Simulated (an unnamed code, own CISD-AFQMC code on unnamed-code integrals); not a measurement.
HClSi, SMILES `[SiH]Cl` (excited triplet) (charge 0, multiplicity 3). This triplet is an excited state, 1.47 eV above the relaxed singlet at the level composite: frozen-core CCSD(T) with HF/cc-pV5Z and the correlation energy extrapolated as X^-3 from cc-pVQZ and cc-pV5Z, plus phaseless AFQMC minus CCSD(T) in cc-pVTZ // PBE0-D3(BJ)/def2-TZVP (unnamed code).

Z-matrix (Å, degrees):
```
Si
H 1 1.4912
Cl 1 2.0474 2 115.46
```
Charge 0, spin multiplicity 3.

Frozen-core energies in cc-pVDZ from the unnamed code at a geometry from PBE0-D3(BJ)/def2-TZVP; the HF reference has <S^2> = 2.01 and the T1 diagnostic is 0.017.

```csv
level,energy (Ha)
HF,-748.98197
MP2,-749.17887
CCSD,-749.20535
CCSD(T),-749.21053
```

Problem. Estimate the energies of CCSDT, phaseless AFQMC, CISD trial (own CISD-AFQMC code on the unnamed code integrals; ±0.27 mHa) and CCSDT(Q), and give each level's difference from CCSDT(Q).

Solution. 
```csv
level,energy (Ha),difference from CCSDT(Q) (mHa)
MP2,-749.17887,32.89
CCSD,-749.20535,6.41
CCSD(T),-749.21053,1.23
CCSDT,-749.21134,0.43
"phaseless AFQMC, CISD trial (own CISD-AFQMC code on the unnamed code integrals; ±0.27 mHa)",-749.21121,0.55
CCSDT(Q),-749.21176,0.00
```
